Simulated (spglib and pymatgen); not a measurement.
Space group R-3m, hexagonal axes (No. 166); a = 4.361 Å, b = 4.361 Å, c = 42.665 Å, α = 90.00°, β = 90.00°, γ = 120.00°

```
atom  site  symmetry       x       y       z
----  ----  --------  ------  ------  ------
Sn      3a       -3m  0.0000  0.0000  0.0000
Sb      6c        3m  0.0000  0.0000  0.4241
Te      6c        3m  0.0000  0.0000  0.1296
Te      6c        3m  0.0000  0.0000  0.2890
```

Question: Expand the sites to the full conventional cell.

Answer: 21 atoms, in fractional coordinates:

```json
[
 {"atom": "Sn", "x": "0.0000", "y": "0.0000", "z": "0.0000"},
 {"atom": "Sn", "x": "0.3333", "y": "0.6667", "z": "0.6667"},
 {"atom": "Sn", "x": "0.6667", "y": "0.3333", "z": "0.3333"},
 {"atom": "Sb", "x": "0.0000", "y": "0.0000", "z": "0.4241"},
 {"atom": "Sb", "x": "0.0000", "y": "0.0000", "z": "0.5759"},
 {"atom": "Sb", "x": "0.3333", "y": "0.6667", "z": "0.0908"},
 {"atom": "Sb", "x": "0.3333", "y": "0.6667", "z": "0.2426"},
 {"atom": "Sb", "x": "0.6667", "y": "0.3333", "z": "0.7574"},
 {"atom": "Sb", "x": "0.6667", "y": "0.3333", "z": "0.9092"},
 {"atom": "Te", "x": "0.0000", "y": "0.0000", "z": "0.1296"},
 {"atom": "Te", "x": "0.0000", "y": "0.0000", "z": "0.8704"},
 {"atom": "Te", "x": "0.3333", "y": "0.6667", "z": "0.5371"},
 {"atom": "Te", "x": "0.3333", "y": "0.6667", "z": "0.7963"},
 {"atom": "Te", "x": "0.6667", "y": "0.3333", "z": "0.2037"},
 {"atom": "Te", "x": "0.6667", "y": "0.3333", "z": "0.4629"},
 {"atom": "Te", "x": "0.0000", "y": "0.0000", "z": "0.2890"},
 {"atom": "Te", "x": "0.0000", "y": "0.0000", "z": "0.7110"},
 {"atom": "Te", "x": "0.3333", "y": "0.6667", "z": "0.3777"},
 {"atom": "Te", "x": "0.3333", "y": "0.6667", "z": "0.9557"},
 {"atom": "Te", "x": "0.6667", "y": "0.3333", "z": "0.0443"},
 {"atom": "Te", "x": "0.6667", "y": "0.3333", "z": "0.6223"}
]
```

Coordinates from mp-27947 of the Materials Project (computed, not measured). Worked out with spglib and pymatgen to 0.01 Å.
